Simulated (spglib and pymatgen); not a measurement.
BaSn$_{3}$Pd in I4mm

Space group I4mm (No. 107); a = b = 4.9367 Å, c = 11.2702 Å, α = β = γ = 90.00°

```tsv
atom	site	symmetry	x	y	z
Ba	2a	4mm	0.0000	0.0000	0.0000
Sn	4b	2mm.	0.0000	0.5000	0.2495
Sn	2a	4mm	0.0000	0.0000	0.4126
Pd	2a	4mm	0.0000	0.0000	0.6504
```

Problem. Describe the stacking of atomic layers parallel to (101) and the surface mesh of an ideal cut.

Solution. Surface mesh 4.937 Å × 6.629 Å, angle 111.9°, area 30.37 Å². The stacking repeats (up to a lateral shift) every 4.522 Å. Layers (atoms within 0.1 Å grouped), per mesh:

| layer | height (Å) | atoms | gap to next (Å) |
|---|---|---|---|
| 1 | 0.00 | Ba | 1.13 |
| 2 | 1.13 | Sn | 0.74 |
| 3 | 1.87 | Sn | 1.08 |
| 4 | 2.94 | Pd | 0.45 |
| 5 | 3.39 | Sn | 1.13 |

Structure: Materials Project mp-11269, relaxed with DFT. Worked out with spglib and pymatgen to 0.01 Å.
